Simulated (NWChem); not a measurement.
Molecule: C₄H₄ClF; SMILES C(=C\C=C)(/Cl)F

```xyz
10

C      0.4813    -3.1083     0.0000
C     -0.1860    -1.9306     0.0000
C      0.4590    -0.6310     0.0000
C     -0.2184     0.5416     0.0000
F     -1.5522     0.6036     0.0000
Cl     0.5195     2.1023     0.0000
H      1.5829    -3.1447     0.0000
H     -0.0551    -4.0684     0.0000
H     -1.2889    -1.9327     0.0000
H      1.5574    -0.5735     0.0000
```
Atoms are numbered in this order, from 1.

All runs: NWChem. Pople sets run with spherical d functions. The geometry was optimised at PBE-D3(BJ)/def2-SVP. Level: B3LYP/6-31G* with SMD (1 M gas to 1 M solution), gas-phase geometry.

```tsv
solvent	dielectric constant	solvation free energy (kcal/mol)	cavity-dispersion-structure term (kcal/mol)	dipole in solution (D)
water	78.4	1.6	4.3	1.69
ethyl acetate	5.99	-2.8	-0.6	1.59
ethanol	24.9	-2.4	0.2	1.67
cyclohexanone	15.6	-2.2	0.3	1.65
dimethyl sulfoxide	46.8	-1.1	1.5	1.68
cyclohexane	2.02	-2.6	-1.3	1.42
N,N-dimethylformamide	37.2	-2.0	0.6	1.68
```
